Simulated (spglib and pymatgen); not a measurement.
```yaml
crystal:
  lattice:
    - [12.73804, 0.00000, 0.00000]
    - [0.00000, 12.73804, 0.00000]
    - [0.00000, 0.00000, 5.94728]
  atoms:
    - { symbol: Te, position: [0.50000, 0.00000, 0.91161] }
    - { symbol: Te, position: [0.00000, 0.50000, 0.08839] }
    - { symbol: I, position: [0.50000, 0.23390, 0.90394] }
    - { symbol: I, position: [0.26610, 0.00000, 0.90394] }
    - { symbol: I, position: [0.50000, 0.76610, 0.90394] }
    - { symbol: I, position: [0.73390, 0.00000, 0.90394] }
    - { symbol: I, position: [0.00000, 0.26610, 0.09606] }
    - { symbol: I, position: [0.76610, 0.50000, 0.09606] }
    - { symbol: I, position: [0.00000, 0.73390, 0.09606] }
    - { symbol: I, position: [0.23390, 0.50000, 0.09606] }
    - { symbol: I, position: [0.50000, 0.00000, 0.40792] }
    - { symbol: I, position: [0.00000, 0.50000, 0.59208] }
    - { symbol: I, position: [0.00000, 0.00000, 0.75460] }
    - { symbol: I, position: [0.50000, 0.50000, 0.75460] }
    - { symbol: I, position: [0.50000, 0.50000, 0.24540] }
    - { symbol: I, position: [0.00000, 0.00000, 0.24540] }
```

Problem. Give it as an XYZ file.

Solution. 
```xyz
16
Lattice="12.7380 0.0000 0.0000 0.0000 12.7380 0.0000 0.0000 0.0000 5.9473" Properties=species:S:1:pos:R:3 pbc="T T T"
Te     6.3690     0.0000     5.4216
Te     0.0000     6.3690     0.5257
I      6.3690     2.9794     5.3760
I      3.3896     0.0000     5.3760
I      6.3690     9.7586     5.3760
I      9.3484     0.0000     5.3760
I      0.0000     3.3896     0.5713
I      9.7586     6.3690     0.5713
I      0.0000     9.3484     0.5713
I      2.9794     6.3690     0.5713
I      6.3690     0.0000     2.4260
I      0.0000     6.3690     3.5213
I      0.0000     0.0000     4.4878
I      6.3690     6.3690     4.4878
I      6.3690     6.3690     1.4595
I      0.0000     0.0000     1.4595
```

Structure: Materials Project mp-725294, relaxed with DFT. (spglib and pymatgen; tolerance 0.01 Å.)
